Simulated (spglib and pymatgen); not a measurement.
Simulated powder pattern, Cu Kα, λ = 1.54184 Å (kinematic, ideal powder, no thermal factors, no anomalous dispersion; the 14 strongest lines at most, above 1 %, up to 2θ = 90°):

| 2θ (°) | I/Imax (%) |
|---|---|
| 12.86 | 7.8 |
| 29.89 | 1.9 |
| 35.23 | 100 |
| 39.27 | 18 |
| 41.71 | 32 |
| 43.83 | 1.9 |
| 44.24 | 3.3 |
| 58.62 | 23 |
| 60.46 | 11 |
| 68.58 | 14 |
| 71.95 | 25 |
| 74.50 | 11 |
| 77.91 | 1.4 |
| 84.44 | 1.9 |

Q: Pick the candidate that matches the pattern.
(A) HfN, Fm-3m (No. 225), a = b = c = 4.5117 Å, α = β = γ = 90.00°
(B) HfS2, P-3m1 (No. 164), a = b = 3.6397 Å, c = 6.0556 Å, α = β = 90.00°, γ = 120.00°
(C) Hf3Si2, P4/mbm (No. 127), a = b = 6.9898 Å, c = 3.6633 Å, α = β = γ = 90.00°
(D) Hf2Cd, I4/mmm (No. 139), a = b = 3.0625 Å, c = 13.7665 Å, α = β = γ = 90.00°

A: D, Hf2Cd, I4/mmm (No. 139), a = b = 3.0625 Å, c = 13.7665 Å, α = β = γ = 90.00°

Other candidates: HfS2, DFT-relaxed, Materials Project mp-985829; Hf3Si2, DFT-relaxed, Materials Project mp-2105; HfN, DFT-relaxed, Materials Project mp-2828.

Structure: Materials Project mp-1018156, relaxed with DFT. Worked out with spglib and pymatgen to 0.01 Å.
